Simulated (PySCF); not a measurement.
Gas-phase reaction: SnH4 ⇌ SnH2 + H2

Method: PySCF energies (xtb for GFN2) plus ideal-gas RRHO corrections (1 bar). † marks an energy on the PBE0/def2-TZVP geometry and frequencies; other levels use their own. MP2 and CCSD(T) freeze the core. All species are closed-shell singlets. B3LYP is the form with VWN-RPA correlation. Sn: scalar-relativistic def2 core potential, no spin-orbit coupling. SnH2: computed as isolated molecules; such fragments, hydroxides, amides, oligomers or adducts are transient or little studied in the gas. MP2 isn't extrapolated to the basis-set limit. CCSD(T) isn't extrapolated to the basis-set limit.

```json
[
 {"level": "B3LYP/def2-TZVP†", "ΔH°(298 K), kJ": "[?]"},
 {"level": "CCSD(T)/def2-TZVPP†", "ΔH°(298 K), kJ": "[?]"},
 {"level": "GFN2-xTB", "ΔH°(298 K), kJ": "-3"},
 {"level": "MP2/def2-TZVPP†", "ΔH°(298 K), kJ": "89"},
 {"level": "PBE/def2-TZVP†", "ΔH°(298 K), kJ": "[?]"},
 {"level": "PBE0/def2-QZVP†", "ΔH°(298 K), kJ": "93"}
]
```

Question: Fill in the missing entries.

Answer: 
- B3LYP/def2-TZVP†, ΔH°(298 K), kJ: 68
- CCSD(T)/def2-TZVPP†, ΔH°(298 K), kJ: 93
- PBE/def2-TZVP†, ΔH°(298 K), kJ: 78
